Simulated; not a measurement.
A thermal frame of composition TiAl, cell Ti24Al24, first heated far above this temperature, then brought to it [in the run: it was liquid; mean temperature 1866 K (target 1870 K); density 3.33 g/cm³, volume +10 % from the start cell's], from MD with PBE at 1870 K. The numbers are results of PBE (plane waves, PAW), not measurements.

plane-wave cutoff: 420 eV
k-points: 3x3x3 mesh centred on Gamma
Fermi-Dirac width: 0.161 eV
spin: not polarised; no spin-orbit coupling



```xyz
48
Lattice="9.6402 0.0000 0.0000 0.0000 9.6402 0.0000 0.0000 0.0000 9.6402" Properties=species:S:1:pos:R:3 pbc="T T T"
Ti     6.5072     8.2086     8.2444
Ti     7.8151    11.4229     5.1047
Ti     6.6525     6.0727     1.7229
Ti    -3.6027     3.3512    -0.1899
Ti    -0.0003     3.0858     8.5085
Ti    13.8075     7.4007     6.0121
Ti     3.2827    14.0152    10.1094
Ti    12.9272    -0.8744     3.9351
Ti     7.4900     2.7530     2.1217
Ti     0.7935     8.6621     2.7892
Ti     5.3373    11.0739     4.3962
Ti     0.7873     3.0882     5.9391
Ti     4.4931     3.9784     2.5307
Ti     5.7224     6.8040     3.6672
Ti     4.5774    10.4464     8.7303
Ti     9.0524     7.8366     0.4546
Ti     2.2910     6.4387     2.3474
Ti     1.0052     3.8140     1.9592
Ti     8.9813     0.1530     7.4117
Ti     2.3640     5.2724     7.0987
Ti     6.5267    -0.6996     5.6908
Ti    -0.3244     4.7516     4.9199
Ti     9.1533     6.5132     7.1803
Ti     2.4543     2.9343     3.5876
Al    -0.4102     5.8982     2.5628
Al     6.4706     1.4266     7.1312
Al     6.5998     6.4676    -3.4425
Al     3.6622     0.3237     6.1258
Al     1.3401     6.9249     4.9258
Al    10.3991     5.5538    -0.3331
Al     6.2039     4.2366     4.6131
Al     9.6192     1.8441    12.8056
Al     2.9598     9.4328    10.6027
Al     0.4470     1.0313     0.6203
Al     1.9850     1.4933     7.9285
Al     3.2266     5.3325     4.6281
Al     5.1462    -1.3555    10.5563
Al    -1.1532    -2.1749     4.9804
Al    -4.8474     1.7976     1.8021
Al     1.5070     8.0682    -1.8594
Al     7.8309     5.3420     9.2122
Al     7.6295     0.6425     0.2117
Al    -2.1563     3.8719     7.0024
Al     4.1901     2.8085    -2.6004
Al     7.2184     9.6214     2.8645
Al     5.3344     5.0850     7.8796
Al    10.4004     0.2426     5.1762
Al     3.2978     6.8798     9.0446
```

Task: Give the forces on all atoms (eV/Å), the static pressure (no kinetic part).

Result: 
```csv
atom,Fx Fy Fz
Ti1,0.491 -0.642 0.492
Ti2,1.605 0.428 -1.067
Ti3,-0.804 -0.669 -0.395
Ti4,0.139 -1.769 1.059
Ti5,-1.297 0.491 0.384
Ti6,-0.312 -0.827 1.179
Ti7,-0.019 -1.081 -1.635
Ti8,0.074 0.148 -1.793
Ti9,-0.809 0.800 -0.026
Ti10,-0.596 0.310 -0.640
Ti11,-0.297 0.929 -0.362
Ti12,0.767 -1.628 0.612
Ti13,0.935 3.154 1.078
Ti14,-0.631 1.225 0.083
Ti15,-0.084 -1.373 0.586
Ti16,-0.400 0.321 -0.452
Ti17,0.704 -0.080 -1.265
Ti18,-0.676 0.484 -1.798
Ti19,-0.401 0.018 0.874
Ti20,-0.611 -0.279 0.272
Ti21,-0.631 1.040 -0.468
Ti22,-0.957 0.382 -1.168
Ti23,0.307 -0.457 1.202
Ti24,1.188 -1.489 1.304
Al25,-0.277 1.363 -0.607
Al26,-0.196 0.038 1.424
Al27,0.504 -1.513 0.031
Al28,-0.402 0.570 1.064
Al29,0.099 1.085 0.886
Al30,1.390 0.115 1.158
Al31,0.241 -0.501 -0.253
Al32,0.670 -0.801 0.969
Al33,-1.963 -0.066 0.608
Al34,0.894 -0.020 0.080
Al35,-0.041 -0.516 0.423
Al36,1.266 -1.092 -0.119
Al37,0.949 -0.254 0.980
Al38,0.456 0.903 -2.411
Al39,-0.026 -2.804 -1.477
Al40,0.112 0.833 -0.690
Al41,-0.077 0.081 0.107
Al42,-1.718 0.440 -0.470
Al43,0.757 0.241 -0.536
Al44,-0.486 0.939 -0.388
Al45,0.154 -0.440 0.332
Al46,-1.904 1.876 0.016
Al47,0.661 -0.166 0.190
Al48,1.251 0.249 0.628
```
- static pressure (no kinetic part): -1.28 GPa
